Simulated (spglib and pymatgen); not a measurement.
IrRh$_{3}$ is taken in the cubic space group Pm-3m (No. 221), the Cu3Au type structure, Pearson symbol cP4. Conventional cell: a = b = c = 3.8171 Å, α = β = γ = 90.00°. Ir on 1a has 12 Rh at 2.699 Å (cuboctahedral). Rh on 3c is coordinated by 8 Rh at 2.699 Å and 4 Ir at 2.699 Å (cuboctahedral). (Neighbours: up to the widest gap in distance over summed covalent radii, below 1.35, at either atom.)

Problem. Compute the powder pattern for Cu Kα radiation (λ = 1.54184 Å).

Solution. Simulated powder pattern, Cu Kα, λ = 1.54184 Å (kinematic, ideal powder, no thermal factors, no anomalous dispersion; the 30 strongest lines at most, above 1 %, up to 2θ = 90°):

```
2θ (°)  I/Imax (%)          hkl
------  ----------  -----------
23.30          8.4        (100)
33.19          7.4        (110)
40.95          100        (111)
47.65           48        (200)
53.69          4.3        (210)
59.30          3.3        (211)
69.67           30        (220)
74.59          2.3  (221)+(300)
79.39          1.6        (310)
84.11           37        (311)
88.80           11        (222)
```

Structure: Materials Project mp-1184768, relaxed with DFT. Worked out with spglib and pymatgen to 0.01 Å.
